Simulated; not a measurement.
A set of cells, compared by their density of states at the Fermi level.

Cell A: LaC2 (I4/mmm), 3 atoms in the cell, k-point mesh 10×10×10 on the run's own vectors.
```xyz
3
Lattice="3.9506 0.0000 0.0000 0.0000 3.9506 0.0000 -1.9753 -1.9753 3.2888" Properties=species:S:1:pos:R:3 pbc="T T T"
La     0.0000     0.0000     0.0000
C      0.0000     0.0000     2.6413
C      1.9753     1.9753     0.6474
```

Cell B: YC2 (I4/mmm), 3 atoms in the cell; this is a cell whose start was taken from, or built on, an entry of a structure database, and that this text hasn't matched to a measured one, k-point mesh 12×12×12 on the run's own vectors.
```
CELL_PARAMETERS angstrom
      3.67847     0.00000     0.00000
      0.00000     3.67847     0.00000
     -1.83924    -1.83924     3.09562
ATOMIC_POSITIONS crystal
  Y  0.00000 0.00000 0.00000
  C  0.39496 0.39496 0.78992
  C  0.60504 0.60504 0.21008
```

Computed with an electronic-structure code (plane waves, PAW), the program's default PAW set, cutoff 500 eV. The structures are at rest with PBE; other levels are single points on them. Neutral cells; Fermi-Dirac smearing of at most 0.05 eV in the solids, energies taken to zero width. The lattices are those relaxed with PBE, so at other levels the solids can be strained. Spin-orbit coupling is left out. A dispersion term ran beside these levels; it doesn't touch the electrons. Both spins, broadened by a Gaussian of 0.2 eV on the run's mesh.

Q: Predict the density of states at the Fermi level (states/eV per atom) of each cell with r2SCAN.

A: 
| cell | r2SCAN |
|---|---|
| A | 0.32 |
| B | 0.26 |

With r2SCAN the value of A exceeds that of B by 0.06 states/eV per atom.

The program is a quantum-chemistry and plane-wave code.
